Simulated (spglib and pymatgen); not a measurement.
Total pair distribution g(r) of the ideal crystal, all pairs weighted alike, broadened by a Gaussian of σ = 0.08 Å:

```
r (Å) | g(r)
      2.6 |  0.00
      2.7 |  0.05
      2.8 | ####### 0.91
      2.9 | ############################## 3.99
      3.0 | ############################# 3.85
      3.1 | ######## 1.10
      3.2 | ############ 1.61
      3.3 | ################### 2.48
      3.4 | ################# 2.26
      3.5 | ############## 1.83
      3.6 | ###### 0.83
      3.7 | ###### 0.80
      3.8 | ######## 1.07
      3.9 | #### 0.49
      4.0 | #### 0.57
      4.1 | ########### 1.46
      4.2 | ######### 1.14
      4.3 | ## 0.32
      4.4 | ### 0.45
      4.5 | ####### 0.97
      4.6 | ### 0.47
      4.7 | # 0.08
      4.8 | ## 0.26
      4.9 | #### 0.59
      5.0 | ##### 0.68
      5.1 | ### 0.38
      5.2 | # 0.17
      5.3 | ##### 0.71
      5.4 | ########## 1.35
      5.5 | ########### 1.51
      5.6 | ############## 1.84
      5.7 | ################# 2.26
      5.8 | ############### 1.95
      5.9 | ######### 1.18
      6.0 | ########## 1.38
```

Problem. Which structure gives this pair distribution?
A) TmMgPd, P-62m (No. 189), a = b = 7.2945 Å, c = 4.0684 Å, α = β = 90.00°, γ = 120.00°
B) Tm5BiPd2, I4/mcm (No. 140), a = b = 7.6652 Å, c = 13.5663 Å, α = β = γ = 90.00°
C) TmZnPd, P-62m (No. 189), a = b = 7.1515 Å, c = 3.8207 Å, α = β = 90.00°, γ = 120.00°
D) Tm(SiPd)2, I4/mmm (No. 139), a = b = 4.0934 Å, c = 9.9414 Å, α = β = γ = 90.00°

Solution. B, Tm5BiPd2, I4/mcm (No. 140), a = b = 7.6652 Å, c = 13.5663 Å, α = β = γ = 90.00°

Other candidates: TmMgPd, DFT-relaxed, Materials Project mp-1205919; TmZnPd, DFT-relaxed, Materials Project mp-1079471; Tm(SiPd)2, DFT-relaxed, Materials Project mp-571485.

Coordinates from mp-1207987 of the Materials Project (computed, not measured). Analysis: spglib and pymatgen, 0.01 Å.
